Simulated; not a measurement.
DFT, PBE, plane waves, the program's default PAW files: Al(111) slab of 8 layers, 1x1, O adatom, atoms displaced (Al8O), unrelaxed, 9 atoms. Basis and mesh were picked for this test and aren't claimed converged.

| Item | Result |
|---|---|
| cell | 2.86, 2.86, 37.97 Å; 90, 90, 60° |
| distance to the nearest atom | 2.06 to 2.86 Å |
| task | single point |
| k mesh | 10×10×1 |
| hamiltonian.xc | pbe |
| kind of files | paw |
| scf.occupations.method | fermi_dirac |
| scf.occupations.width | 0.1 eV |
| output.forces | true |
| binding of workers (--pin) | off |
| k-point pools (--kpoint-pools) | 1 |
| memory maximum (--max-ram) | 8GiB |
| accuracy | medium (default) |
| basis.precision | auto (default) |
| basis.xc_grid | 2 (default) |
| scf.eigensolver.kind | auto (default) |
| scf.convergence.dr2_threshold | 1e-07 (default) |
| scf.lower_state_search | light (default) |
| k-points after symmetry | 52 |
| bands at the start | 24 |
| electrons | 30 |
| plane waves at Γ | 5275 |
| cutoff (eV) | 420 |
| FFT grid | 20×20×256 |
| symmetry operations | 1 |

Settings of this run: scf.mixing.algorithm = anderson, scf.mixing.preconditioner = auto, scf.mixing.ndim = 1, scf.algorithm = auto; 4 threads.

| iteration | dr2 (eV) | Hψ |
|---|---|---|
| 1 | 1.11e2 | 9115 |
| 2 | 2.65e2 | 3224 |
| 3 | 1.45e1 | 3633 |
| 4 | 3.78e2 | 3720 |
| 5 | 1.35e1 | 3940 |
| 6 | 3.92e2 | 4149 |
| 7 | 1.53e1 | 4172 |
| 8 | 4.31e2 | 4234 |
| 9 | 1.77e1 | 4234 |
| 10 | 4.86e2 | 4775 |
| 11 | 2.20e1 | 4250 |
| 12 | 5.89e2 | 4629 |
| 13 | 2.07e1 | 4220 |
| 14 | 5.43e2 | 4468 |
| … | … | … |
| 25 | 2.17e1 | 4057 |
| 26 | 5.63e2 | 4522 |
| 27 | 2.18e1 | 4058 |
| 28 | 5.67e2 | 4569 |
| 29 | 2.17e1 | 4044 |
| 30 | 5.64e2 | 4608 |
| 31 | 2.18e1 | 4054 |
| 32 | 5.66e2 | 4587 |
| … | … | … |
| 42 | 5.58e1 | 21950 |
| 43 | 3.80e0 | 11945 |
| 44 | 3.56e-2 | 9971 |
| 45 | 2.09e-3 | 8400 |
| 46 | 2.22e-5 | 5458 |
| 47 | 3.15e-7 | 2950 |
| 48 | 3.28e-9 | 4737 |
| 49 | 3.29e-9 | 4913 |

It converged after 49 SCF iterations (all cycles of the run, searches included).

Task: Which change of one setting makes this cycle converge in far fewer steps?

Result: Several could match; the one computed here: scf.mixing.ndim = not set (11 SCF iterations (all cycles of the run, searches included)) or scf.mixing.ndim = 4 (11 SCF iterations (all cycles of the run, searches included)) or scf.mixing.ndim = 16 (11 SCF iterations (all cycles of the run, searches included)), all else kept. With more settings changed, the fewest of all runs of this system: scf.mixing.algorithm = auto (default), scf.mixing.ndim = not set, scf.algorithm = direct_min (8). The first change moves the result by: energy under 0.001 meV/atom, forces (largest component) 0.099 meV/Å. Counts are of single runs.

Keys are those of the program.
